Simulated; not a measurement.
# Moving the knobs of a GW run on SnSO (1T monolayer (Janus))

Aim: change settings of a G0W0 run on SnSO (1T monolayer (Janus)) and see what moves.

Method: G0W0 on PBE, plane waves, PAW; PAW set soft_1.

**1. Starting point**

The cell holds 3 atoms: 1 Sn, 1 O and 1 S. Cell: a = 3.463 Å, b = 3.463 Å, c = 28.200 Å, α = 90.0°, β = 90.0°, γ = 120.0°. Vacuum lies along c.

The structure was relaxed with PBE. The runs that relaxed it are not among those shown. The Coulomb interaction is cut off across the vacuum.

**2. The base run: 6×6×1 mesh, 263 empty bands, screening to 54 eV, PAW set soft_1 files**

Now the one-shot GW correction: screening in the RPA, then the self-energy of the levels asked for. This step takes PAW set soft_1 files.

Contents of input.yaml:

```yaml
crystal:
  lattice:
    - [3.4627542036, 0.0, 0.0]
    - [-1.7313771018, 2.9988331074, 0.0]
    - [0.0, 0.0, 28.2]
  atoms:
    - { symbol: Sn, position: [0.0, 0.0, 0.5105366103] }
    - { symbol: O, position: [0.3333333333, 0.6666666667, 0.5439475184] }
    - { symbol: S, position: [0.6666666667, 0.3333333333, 0.4560524816] }
  periodic: [true, true, false]
kpoints:
  mp_grid: { grid: [6, 6, 1] }
hamiltonian:
  xc: pbe
  pseudopotentials: { kind: paw, paw: { folder: soft_1 } }
scf:
  occupations: { method: fixed }
gw:
  n_empty_bands: 263
  ecut_chi: 54.0
  qp_bands: [v2, c2]
  qp_kpoints: band_edges
  screening: { model: contour_deformation }
```

Command:

```sh
$ dft run input.yaml --threads 4 --pin off --max-ram 17510MiB --backend cpu --events-out ev --progress --plain --runs-dir out
```

Numbers of over 12 decimals in the logs are rounded to 6 here.

Log:

```text
Engine: dft, aarch64-unknown-linux-gnu
Pseudopotentials: kind: paw
Pseudopotential: Sn, paw, valence charge 14, recommended cutoff 420 eV (normal), soft_1/Sn.paw
Pseudopotential: O, paw, valence charge 6, recommended cutoff 420 eV (normal), soft_1/O.paw
Pseudopotential: S, paw, valence charge 6, recommended cutoff 420 eV (normal), soft_1/S.paw
Functional definition: PBE
  parameter kappa = 0.804
  parameter beta = 0.066725
  exchange = pbe_x(kappa = kappa, mu = beta*pi^2/3)
  correlation = pbe_c(beta = beta)
Crystal: 3 atoms, lattice volume = 292.835 Å³
Basis set: ecut = 420 eV, 5741 PW (Γ)
Bands: 17, of which v1, the nominal top of the filled ones, is band 13 counted from 1 (12 counted from 0)
Symmetry: 6 space group operations
Space group: P3m1 (ITA 156), of the structure as read, at distance tolerance 6.6e-5 Å
k-points: 7 of 36 (time reversal used)
Non-local potential: Sn, projectors of the file, l = 0: 2, l = 1: 2, l = 2: 2, l = 3: 1
Non-local potential: O, projectors of the file, l = 0: 2, l = 1: 2, l = 2: 1
Non-local potential: S, projectors of the file, l = 0: 2, l = 1: 2, l = 2: 1
PAW form: soft (Blöchl's): semilocal exchange-correlation on the pseudo side does not see the compensation charge
PAW one-centre angular grid: Sn, 590 points (default); XC on 64 Gauss nodes
PAW one-centre angular grid: O, 110 points (default); XC on 64 Gauss nodes
PAW one-centre angular grid: S, 110 points (default); XC on 64 Gauss nodes
Initial density: superposition of atomic densities (neutral atoms: chi_scale 0, normalization atom)
Initial wavefunctions: pseudopotential atomic-orbital guess
Functional: x = pbe(κ = 0.804, μ = 0.219515), c = pbe(β = 0.066725)
SCF iter   1: F=—  HF=-7495.525170 eV  |F-HF|=—  |Δ(HF+E_count)|=         —  Δρ=4.68e-2  dr2=7.50e0  ethr=3.10e-3  ⟨swp⟩=7.6  Hψ=748  notcnv=0  defer=14
preconditioner: auto → none  [insulator: Δε(μ)=1.372 eV  Ē_g=17.111 eV  n_scr=16 (ndim 8)  ℏωp=11.1 eV  f_vac=0.778  ε∞_Penn≈1.4]
SCF iter   2: F=—  HF=-7495.400069 eV  |F-HF|=—  |Δ(HF+E_count)|=   1.25e-1  Δρ=5.81e-2  dr2=1.34e1  ethr=3.10e-3  ⟨swp⟩=5.9  Hψ=475  notcnv=0  defer=14
SCF iter   3: F=—  HF=-7493.888321 eV  |F-HF|=—  |Δ(HF+E_count)|=    1.51e0  Δρ=1.30e-2  dr2=2.42e0  ethr=3.10e-3  ⟨swp⟩=6.9  Hψ=447  notcnv=0  defer=14
SCF iter   4: F=—  HF=-7493.599909 eV  |F-HF|=—  |Δ(HF+E_count)|=   2.88e-1  Δρ=8.12e-3  dr2=1.57e-1  ethr=3.10e-3  ⟨swp⟩=4.3  Hψ=233  notcnv=0  defer=14
SCF iter   5: F=—  HF=-7493.586187 eV  |F-HF|=—  |Δ(HF+E_count)|=   1.37e-2  Δρ=3.08e-3  dr2=3.04e-2  ethr=6.03e-4  ⟨swp⟩=4.3  Hψ=315  notcnv=0  defer=14
SCF iter   6: F=—  HF=-7493.581899 eV  |F-HF|=—  |Δ(HF+E_count)|=   4.29e-3  Δρ=9.24e-4  dr2=4.10e-3  ethr=1.17e-4  ⟨swp⟩=3.7  Hψ=246  notcnv=0  defer=14
[...]
k-point 2: bands = [... 9 lower, -9.8118, -8.8375, -7.6090, -6.9280, -4.1489, -1.8036, 0.1937, 1.2478]
  k-point 6: bands = [... 9 lower, -10.3907, -10.0076, -7.8066, -7.3797, -3.4369, -0.3364, 0.5569, 0.7769]
  ° read free of the cell's end (the report's vacuum.weakly_bound_levels)
--- G₀W₀: contour deformation, 7 samples at zero and on the imaginary axis and 3 off it, 36 q-points, 263 empty bands' worth ---
  eigenvalues of the whole cell's RPA ε∞ on this k-mesh (on a slab, of 1 + 4πα/V) = 1.1339, 2.3338, 2.3338; static W/v taken at q = 0 is 0.613193
  gw.qp_kpoints: band_edges: 5 of 7 stored k-points solved, in 1 pass; an edge of the gap read off the rows below is read off those points alone
    valence top: of the k-points left out ik 4 came nearest to being solved in a further pass, in band 13 (counted from 1, as in the quasiparticle table): it holds the edge there only if its correction is more favourable than any solved in that band by at least 0.863 eV; those differ by 0.029 eV
    conduction bottom: of the k-points left out ik 4 came nearest to being solved in a further pass, in band 14 (counted from 1, as in the quasiparticle table): it holds the edge there only if its correction is more favourable than any solved in that band by at least 1.639 eV; those differ by 0.437 eV
  `?` marks the rows in doubt; gw_qp.tsv's column doubts and the gw_qp event give each row's grounds
    ik  band        ε_KS         Σx   Σc(E_QP)       V_xc       Z   E_QP_lin       E_QP  E_QP is
     0    12     -6.3767   -18.7639     2.1027   -16.2125  0.7182    -6.8467    -6.8253  root
     0    13     -6.3767   -18.7639     2.1027   -16.2125  0.7182    -6.8467    -6.8253  root
     0    14     -5.5218   -10.6825    -2.4358   -14.1375  0.7560    -4.7146    -4.5026  root ?
     0    15     -1.7730    -9.3143    -3.3831   -13.8538  0.7580    -0.8006    -0.6166  root ?
     1    12     -7.6725   -22.0568     3.8079   -17.7669  0.6855    -8.1824    -8.1545  root
     1    13     -6.5983   -19.0076     2.2310   -16.3295  0.7146    -7.0667    -7.0453  root
     1    14     -4.6407   -11.9708    -2.6548   -15.7950  0.7420    -3.6170    -3.4713  root ?
     1    15     -1.5035    -8.6186    -3.5329   -13.3284  0.7538    -0.5016    -0.3266  root ?
     2    12     -7.6090   -22.0946     3.9168   -17.6714  0.6862    -8.1468    -8.1154  root
     2    13     -6.9280   -19.5189     2.4670   -16.6022  0.7085    -7.3997    -7.3776  root
     2    14     -4.1489   -12.4593    -2.9342   -16.7080  0.7364    -2.9481    -2.8344  root ?
     2    15     -1.8036    -8.0035    -3.4361   -12.5500  0.7512    -0.9025    -0.6931  root ?
     3    12     -7.5468   -21.0796     3.4824   -17.0756  0.6903    -8.1024    -8.0684  root
     3    13     -7.0594   -19.7349     2.5644   -16.7183  0.7062    -7.5347    -7.5116  root
     3    14     -4.5361   -12.0423    -2.7768   -16.0980  0.7433    -3.3846    -3.2572  root ?
     3    15     -1.4572    -7.8751    -3.5482   -12.5366  0.7571    -0.5447    -0.3439  root ?
     6    12     -7.8066   -22.7927     4.3661   -17.9133  0.6753    -8.3556    -8.3200  root
     6    13     -7.3797   -19.9936     2.7626   -16.7550  0.7013    -7.8821    -7.8558  root
     6    14     -3.4369   -13.2659    -3.2197   -17.9420  0.7190    -2.0522    -1.9804  root
     6    15     -0.3364    -8.6525    -3.7063   -13.5906  0.7594     0.7485     0.8953  root ?
[key lines of the parts left out:]
SCF converged after 11 iterations
Free energy (F): -7493.581379 eV
Fermi energy:    -6.376692 eV
```

The job ended after 76 s (4 threads of Arm Neoverse V1, shared host; peak memory 2.1 GiB).

This step gave:

* bands summed: 276
* plane waves in the screening matrix: 261
* q-points in the mesh: 36
* G0W0 gap on the mesh: 2.323 eV
* k of the valence top: 0, 0, 0
* k of the conduction bottom: 0, 0, 0
* starting gap on the mesh: 0.8549 eV
* Z at the valence top: 0.7182
* Z at the conduction bottom: 0.7560
* least direct G0W0 gap on the computed points: 2.323 eV

The gap on the mesh goes from 0.85 eV to 2.32 eV, a correction of +1.47 eV. The program marks an edge row as in doubt. Between the two edge states, bare exchange in place of the xc potential would open the gap by 6.01 eV, and correlation takes back 4.54 eV.

**3. Variant: frequency model**

input.yaml, as its differences from that of step 2:

```diff
@@ -22,2 +22,2 @@
   qp_kpoints: band_edges
-  screening: { model: contour_deformation }
+  screening: { model: godby_needs }
```

Log:

```text
[...]
Crystal: 3 atoms, lattice volume = 292.835 Å³
Basis set: ecut = 420 eV, 5741 PW (Γ)
Bands: 17, of which v1, the nominal top of the filled ones, is band 13 counted from 1 (12 counted from 0)
[... 1 set-up line left out ...]
[...]
k-points: 7 of 36 (time reversal used)
[...]
SCF iter   1: F=—  HF=-7495.525170 eV  |F-HF|=—  |Δ(HF+E_count)|=         —  Δρ=4.68e-2  dr2=7.50e0  ethr=3.10e-3  ⟨swp⟩=7.6  Hψ=748  notcnv=0  defer=14
[...]
SCF iter  11: F=-7493.581379 eV  HF=-7493.581379 eV  |F-HF|=1.39e-9  |Δ(HF+E_count)|=   2.19e-8  Δρ=8.20e-7  dr2=1.73e-9  ethr=3.85e-10  ⟨swp⟩=17.6  Hψ=920  notcnv=0
SCF 1 converged in 11 iterations: F = -7493.581379 eV  dr2 = 1.73e-9
[...]
NSCF: frozen V_eff on 7 k-points
G₀W₀ screening: q 1/7
[... further progress lines ...]
SCF converged after 11 iterations
Free energy (F): -7493.581379 eV
[...]
Internal energy: -7493.581379 eV  (E = F + TS)
E sigma→0 (E₀):  -7493.581379 eV
Fermi energy:    -6.376692 eV
[...]
--- Band table (eV; the first three rows and the last of 7) ---
  k-point 0: bands = [... 9 lower, -9.0106, -7.9745, -6.3767, -6.3767, -5.5218, -1.7730 (-1.7730°), -0.4259, -0.2252]
  k-point 1: bands = [... 9 lower, -9.2871, -7.8901, -7.6725, -6.5983, -4.6407, -1.5035 (-1.5035°), -0.1905, 0.2080]
  k-point 2: bands = [... 9 lower, -9.8118, -8.8375, -7.6090, -6.9280, -4.1489, -1.8036, 0.1937, 1.2478]
  k-point 6: bands = [... 9 lower, -10.3907, -10.0076, -7.8066, -7.3797, -3.4369, -0.3364, 0.5569, 0.7769]
  ° read free of the cell's end (the report's vacuum.weakly_bound_levels)
--- G₀W₀: ω_p = 31.6337 eV, 36 q-points, 263 empty bands' worth ---
[...]
GN-PPA: 527968/2478651 pairs with Re ω̃² < 0 across q-mesh
[...]
0    12     -6.3767   -18.7639     2.0441   -16.2125  0.7845    -6.8859    -6.8840  root
     0    13     -6.3767   -18.7639     2.0441   -16.2125  0.7845    -6.8859    -6.8840  root
     0    14     -5.5218   -10.6825    -2.6036   -14.1375  0.8176    -4.6665    -4.6704  root
     0    15     -1.7730    -9.3143    -3.5291   -13.8538  0.8208    -0.7552    -0.7626  root
     1    12     -7.6725   -22.0568     3.7090   -17.7669  0.7706    -8.2564    -8.2534  root
     1    13     -6.5983   -19.0076     2.1679   -16.3295  0.7828    -7.1105    -7.1085  root
     1    14     -4.6407   -11.9708    -2.7129   -15.7950  0.8084    -3.5221    -3.5294  root
     1    15     -1.5035    -8.6186    -3.6384   -13.3284  0.8187    -0.4235    -0.4321  root
[...]
6    12     -7.8066   -22.7927     4.2423   -17.9133  0.7643    -8.4476    -8.4438  root
     6    13     -7.3797   -19.9936     2.6829   -16.7550  0.7763    -7.9380    -7.9354  root
     6    14     -3.4369   -13.2659    -3.1220   -17.9420  0.7946    -1.8663    -1.8828  root
     6    15     -0.3364    -8.6525    -3.7866   -13.5906  0.8113     0.8253     0.8150  root
```

Elapsed: 72 s, on 4 threads; peak memory 2.1 GiB; 4.7 min of CPU time.

The G0W0 gap on the mesh is 2.214 eV.

Against the base:

```
        setting                 base       variant
frequency model  contour deformation  plasmon pole
```

```
                                    quantity  variant   base
                    starting gap on the mesh    0.855  0.855
                        G0W0 gap on the mesh    2.214  2.323
least direct G0W0 gap on the computed points    2.214  2.323
                        Z at the valence top    0.784  0.718
                  Z at the conduction bottom    0.818  0.756
```

**4. Outcome**

```json
{
 "base": "2.32 eV, 76 s",
 "frequency model": "2.21 eV, 72 s"
}
```

Frequency model: the gap moves by −0.11 eV. All runs here use a coarse mesh and modest cutoffs; they test settings and are not final values. The mesh in the plane is coarse for a sheet; gap and any exciton binding can still move on denser ones. The many-body steps are scalar-relativistic: spin-orbit coupling is not in them. The program marks a band-edge row as in doubt, so the gap is less sure than its digits.

[Paths, hosts, dates, memory and timing lines, banners, echoed tables and standing remarks are left out of the program output.]

[Logs are printed without paths, hosts, clocks, repeated set-up lines and the standing remarks that a program may print on its own settings, such as how far it seeks lower states.]

[Runs of the session that timed out or met a known fault of the program may be left out.]

[Cells called generated may have been cut or substituted from an entry of the Crystallography Open Database or the Materials Project.]

[Hosts, paths, dates, database ids (printed as entryN), source tags and the programs' standing remarks are cut or masked in the printed files.]
